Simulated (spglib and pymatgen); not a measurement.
Space group P4mm (No. 99); a = 3.8295 Å, b = 3.8295 Å, c = 8.1432 Å, α = 90.00°, β = 90.00°, γ = 90.00°

| atom | site | symmetry | x | y | z |
|---|---|---|---|---|---|
| Zr | 1b | 4mm | 0.5000 | 0.5000 | 0.7366 |
| Zr | 1a | 4mm | 0.0000 | 0.0000 | 0.2649 |
| As | 2c | 2mm. | 0.0000 | 0.5000 | 0.9999 |
| As | 1b | 4mm | 0.5000 | 0.5000 | 0.3771 |
| Se | 1a | 4mm | 0.0000 | 0.0000 | 0.6218 |

All As atoms are moved by 0.15 Å along [111], the rest is kept.

Problem. Give the symmetry of the changed crystal and its independent sites.

Solution. Monoclinic, point group m (order 2, from 8), Pearson symbol mS12. (No energy is implied.) Sites in one of the equivalent settings:

Space group Cm (No. 8); a = b = 5.4157 Å, c = 8.1432 Å, α = β = γ = 90.00°

| atom | site | symmetry | x | y | z |
|---|---|---|---|---|---|
| Zr | 2a | m | 0.0000 | 0.5000 | 0.7366 |
| Zr | 2a | m | 0.0000 | 0.0000 | 0.2649 |
| As | 4b | 1 | 0.2653 | 0.2500 | 0.0152 |
| As | 2a | m | 0.0153 | 0.5000 | 0.3925 |
| Se | 2a | m | 0.0000 | 0.0000 | 0.6218 |

Coordinates from mp-1215455 of the Materials Project (computed, not measured). Worked out with spglib and pymatgen to 0.01 Å.
